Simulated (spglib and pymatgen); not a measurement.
```cif
data_Au4Na12O12
_chemical_formula_sum 'Na12 Au4 O12'
_space_group_name_H-M_alt 'P42/mnm'
_space_group_IT_number 136
_space_group_name_Hall '-P 4n 2n'
_cell_length_a 9.33767
_cell_length_b 9.33767
_cell_length_c 4.50870
_cell_angle_alpha 90.000
_cell_angle_beta 90.000
_cell_angle_gamma 90.000
loop_
_atom_site_label
_atom_site_type_symbol
_atom_site_symmetry_multiplicity
_atom_site_Wyckoff_symbol
_atom_site_fract_x
_atom_site_fract_y
_atom_site_fract_z
_atom_site_occupancy
Na1 Na 8 i 0.12640 0.61991 0.00000 1
Na2 Na 4 f 0.14342 0.14342 0.00000 1
Au1 Au 4 f 0.38230 0.38230 0.00000 1
O1 O 4 g 0.10324 0.10324 0.50000 1
O2 O 8 i 0.16891 0.38324 0.00000 1
```

Q: How many optical modes are there at Γ, of which symmetry, and which show in IR and Raman spectra?

A: Point group 4/mmm, 28 atoms in the primitive cell, 84 modes. Γ = 7A1g + 7A2g + 7B1g + 7B2g + 7Eg + 2A1u + 5A2u + 5B1u + 2B2u + 14Eu. Acoustic: A2u + Eu. IR active: 4A2u + 13Eu. Raman active: 7A1g + 7B1g + 7B2g + 7Eg. Silent: 7A2g + 2A1u + 5B1u + 2B2u. (Labels as in phonopy's character tables, standard setting.)

The structure is the DFT-relaxed one (GGA, GGA+U or r2SCAN) of Materials Project entry mp-768915. By spglib and pymatgen, symprec 0.01 Å.
